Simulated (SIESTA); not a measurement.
SIESTA 5.4.2, DFT, PBE, numerical atomic orbitals DZP, PseudoDojo PBE standard norm-conserving (rewritten from UPF to PSML): Cs2PdCl4, atoms displaced (from the phase in space group 123, mp-1078085) (Cl4PdCs2), 7 atoms. Basis and mesh were picked for this test and aren't claimed converged.

| Quantity | Result |
|---|---|
| cell | 7.51, 7.51, 4.67 Å; 90, 90, 90° |
| distance to the nearest atom | 2.24 to 3.48 Å |
| task | scf |
| k mesh | 2×2×4 |
| PAO.BasisSize | DZP |
| PAO.EnergyShift | 0.01 Ry |
| MeshCutoff | 300 Ry |
| ElectronicTemperature | 300 K |
| MaxSCFIterations | 200 |
| SCF.DM.Tolerance | 0.0001 |
| Diag.ParallelOverK | true |
| SolutionMethod | diagon (default) |
| Diag.Algorithm | Divide-and-Conquer (default) |
| SCF.H.Tolerance | 0.001 eV (default) |
| k-points | 12 |
| basis orbitals | 89 |
| electrons | 64 |
| real-space mesh | 80×80×50 |

Settings of this run: SCF.Mixer.Method = Pulay, SCF.Mixer.Weight = 0.02, SCF.Mixer.History = 6, SCF.Mix.First = true, SCF.Mixer.Restart = 0, SCF.Mix = Hamiltonian, SCF.Mixer.Variant = stable; 2 ranks.

```
iteration  FreeEng (eV)     dDmax  dHmax (eV)
---------  ------------  --------  ----------
1          -6747.481337  1.324438    5.412186
2          -6747.622095  0.013451    4.930276
3          -6748.372090  0.129271    1.266299
4          -6748.456170  0.052506    0.601082
5          -6748.480926  0.035170    0.292335
6          -6748.487409  0.022938    0.109660
7          -6748.487753  0.003128    0.070793
8          -6748.488095  0.002529    0.033196
9          -6748.488130  0.001836    0.037211
10         -6748.488184  0.001709    0.009416
11         -6748.488185  0.000261    0.005262
12         -6748.488186  0.000239    0.004178
13         -6748.488187  0.000027    0.004560
14         -6748.488187  0.000033    0.004589
15         -6748.488188  0.000251    0.001472
16         -6748.488188  0.000011    0.001428
17         -6748.488188  0.000039    0.001302
18         -6748.488188  0.000009    0.001281
19         -6748.488188  0.000117    0.000083
20         -6748.488188  0.000000    0.000077
```

It converged after 20 SCF iterations.

### Question
The cycle is slow. Which setting should be changed?

### Answer
This is not unique; one that fits is SCF.Mixer.Weight = 0.8 (9 SCF iterations) or SCF.Mixer.Weight = 0.5 (9 SCF iterations) or SCF.Mixer.Weight = 0.25 (10 SCF iterations), all else kept. The first change moves the result by: energy equal as printed, forces (largest component) 0.043 meV/Å, pressure under 0.001 GPa. Counts are of single runs.
